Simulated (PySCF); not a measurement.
Method: ωB97X-D3(BJ)/def2-TZVP // PBE0-D3(BJ)/def2-SVP in PySCF. Isolated molecules, 0 K electronic values unless said otherwise. Delta-SCF ions had no search for a lower state. Excitations are Tamm–Dancoff values on a coarser integration grid. The basis has no diffuse functions, so Rydberg states are missing or too high.

Reference species (SMILES): `[CH]1=Cc2cccc[c]2[GeH2]1` (neutral, multiplicity 1).

```
Item                                            Value
-------------------------------------------  --------
brightest of the four lowest singlets (TDA)   6.68 eV
vertical ionisation energy (Delta-SCF)        8.34 eV
HOMO                                         -8.69 eV
```

Changed species: `[Si]1(C=Cc2c1cccc2)(C)C` (E = [Si](C)(C); the reference has E = [GeH2]).

### Question
Predict the effect on the brightest of the four lowest singlets (TDA), vertical ionisation energy (Delta-SCF) and HOMO.

### Answer
the brightest of the four lowest singlets (TDA) decreases by 1.88 eV, to 4.80 eV; the vertical ionisation energy (Delta-SCF) decreases by 0.21 eV, to 8.13 eV; the HOMO increases by 0.18 eV, to -8.51 eV.
